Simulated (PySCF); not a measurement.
Gas-phase reaction: Al + AlCl₂F → AlCl + AlClF

Method: PySCF energies (xtb for GFN2) plus ideal-gas RRHO corrections (1 bar). Table values come from the NASA 1993 polynomials. After a fit of one offset per element over all species, the range-separated, M06-2X, PBE0/def2-QZVP and CCSD(T)/def2-TZVPP enthalpies, where run, lie to one side of the table for AlCl (-22 kJ/mol), AlClF (+54 kJ/mol): a fault of the table's entry, another state or a shared error of the levels is possible; this was not checked at source. † marks an energy on the PBE0/def2-TZVP geometry and frequencies; other levels use their own. MP2 and CCSD(T) freeze the core. 6-31G* has spherical d functions here. Open shells (unrestricted): Al (multiplicity 2), AlClF (multiplicity 2); the rest are closed-shell singlets. GFN2 has no spin-polarisation term. Spin-orbit splitting is ignored; it lowers the true energy and changes the entropy of Al. B3LYP is the form with VWN-RPA correlation. For this reaction the table lies outside the span of B3LYP, CCSD(T), M06-2X, MP2, PBE0, r2SCAN, ωB97M-V, ωB97X-V in their largest bases here; which side is off was not settled. MP2 isn't extrapolated to the basis-set limit. CCSD(T) isn't extrapolated to the basis-set limit. The table's entry may be an old estimate for AlCl₂F, AlCl, AlClF (not checked at source).

```
level              ΔH°(298 K), kJ
-----------------  --------------
table                       -79.9
B3LYP/6-31G*                -28.0
B3LYP/def2-TZVP†            -30.6
BLYP/def2-TZVP†             -39.3
CCSD(T)/def2-SVP†            -5.8
GFN2-xTB               (withheld)
HF/6-31G*              (withheld)
MP2/def2-SVP†                -6.2
PBE/def2-SVP           (withheld)
PBE/def2-TZVP†         (withheld)
PBE0/def2-TZVP              -26.1
LDA/def2-TZVP†              -39.0
```

Question: What belongs in the gaps?

Answer: 
- GFN2-xTB, ΔH°(298 K), kJ: -157.0
- HF/6-31G*, ΔH°(298 K), kJ: -10.0
- PBE/def2-SVP, ΔH°(298 K), kJ: -29.8
- PBE/def2-TZVP†, ΔH°(298 K), kJ: -36.8
